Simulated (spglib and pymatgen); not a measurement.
Space group P4/mbm (No. 127); a = b = 7.8240 Å, c = 3.8544 Å, α = β = γ = 90.00°

```json
[
 {"atom": "Ce", "site": "4h", "symmetry": "m.2m", "x": "0.1747", "y": "0.3253", "z": "0.5000"},
 {"atom": "In", "site": "2a", "symmetry": "4/m..", "x": "0.0000", "y": "0.0000", "z": "0.0000"},
 {"atom": "Pd", "site": "4g", "symmetry": "m.2m", "x": "0.3706", "y": "0.1294", "z": "0.0000"}
]
```

Q: List the strongest reflections for Ag Kα radiation (λ = 0.560885 Å).

A: Simulated powder pattern, Ag Kα, λ = 0.560885 Å (kinematic, ideal powder, no thermal factors, no anomalous dispersion; the 30 strongest lines at most, above 1 %, up to 2θ = 30°):

```
2θ (°)  I/Imax (%)    hkl
------  ----------  -----
11.64           10  (220)
11.72           32  (201)
12.43          100  (211)
13.02           44  (310)
14.85          7.5  (320)
15.48          5.1  (311)
16.49          3.2  (400)
16.73           16  (002)
17.00          7.7  (410)
17.06          3.8  (321)
17.49          6.0  (330)
18.45          4.3  (420)
18.96           15  (411)
19.41          7.7  (331)
20.43          4.4  (222)
21.26           22  (312)
22.45          4.4  (322)
22.69           12  (511)
23.40          4.1  (440)
23.81           13  (521)
23.94          5.7  (412)
24.30          4.5  (332)
24.84          4.7  (600)
24.88          4.8  (441)
25.01          3.4  (422)
26.56          3.1  (203)
26.89           11  (213)
27.55          5.6  (621)
27.86          3.2  (541)
28.90          4.1  (442)
```

The structure is the DFT-relaxed one (GGA, GGA+U or r2SCAN) of Materials Project entry mp-20165. (spglib and pymatgen; tolerance 0.01 Å.)
